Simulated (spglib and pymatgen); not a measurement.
Simulated powder pattern, Cu Kα1, λ = 1.54056 Å (kinematic, ideal powder, no thermal factors, no anomalous dispersion; the 14 strongest lines at most, above 1 %, up to 2θ = 90°):

```csv
2θ (°),I/Imax (%)
25.29,100
42.53,4.0
44.56,13
50.13,4.2
51.94,7.1
58.62,4.4
69.30,1.2
77.94,1.6
79.25,6.3
82.11,1.4
82.12,1.4
83.51,2.7
```

Pick the candidate that matches the pattern.
(A) C, P6/mmm (No. 191), a = b = 2.4560 Å, c = 3.6597 Å, α = β = 90.00°, γ = 120.00°
(B) C, Cmme (No. 67), a = 2.4495 Å, b = 4.2481 Å, c = 7.0361 Å, α = β = γ = 90.00°
(C) C, P6/mmm (No. 191), a = b = 2.4680 Å, c = 19.9983 Å, α = β = 90.00°, γ = 120.00°
(D) C, C2/m (No. 12), a = 4.2635 Å, b = 2.4741 Å, c = 3.7381 Å, α = γ = 90.00°, β = 93.99°

B, C, Cmme (No. 67), a = 2.4495 Å, b = 4.2481 Å, c = 7.0361 Å, α = β = γ = 90.00°

Other candidates: C, DFT-relaxed, Materials Project mp-1040425; C, DFT-relaxed, Materials Project mp-568806; C, DFT-relaxed, Materials Project mp-632329.

Coordinates from mp-568286 of the Materials Project (computed, not measured). (spglib and pymatgen; tolerance 0.01 Å.)
